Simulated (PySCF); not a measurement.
Gas-phase reaction: 2 CHF2 = 2 F + CF + CH2F

Computed with PySCF and rigid-rotor harmonic-oscillator thermochemistry at 1 bar. † marks an energy on the PBE0/def2-TZVP geometry and frequencies. MP2 and CCSD(T) freeze the core. Open shells (unrestricted): CHF2 (multiplicity 2), F (multiplicity 2), CF (multiplicity 2), CH2F (multiplicity 2). Spin-orbit splitting is ignored; it lowers the true energy and changes the entropy of F, CF. CHF2, CH2F: computed as isolated molecules; such fragments, hydroxides, amides, oligomers or adducts are transient or little studied in the gas. MP2 isn't extrapolated to the basis-set limit. CCSD(T) isn't extrapolated to the basis-set limit.

| level | ΔH°(298 K), kJ |
|---|---|
| CCSD(T)/def2-SVP† | 817 |
| HF/def2-TZVP† | 571 |
| MP2/def2-TZVPP† | (withheld) |
| PBE0/def2-QZVP† | (withheld) |
| PBE0/def2-SVP† | (withheld) |
| LDA/def2-TZVP† | 1121 |

### Question
Complete the blanks.

### Answer

- MP2/def2-TZVPP†, ΔH°(298 K), kJ: 904
- PBE0/def2-QZVP†, ΔH°(298 K), kJ: 879
- PBE0/def2-SVP†, ΔH°(298 K), kJ: 906
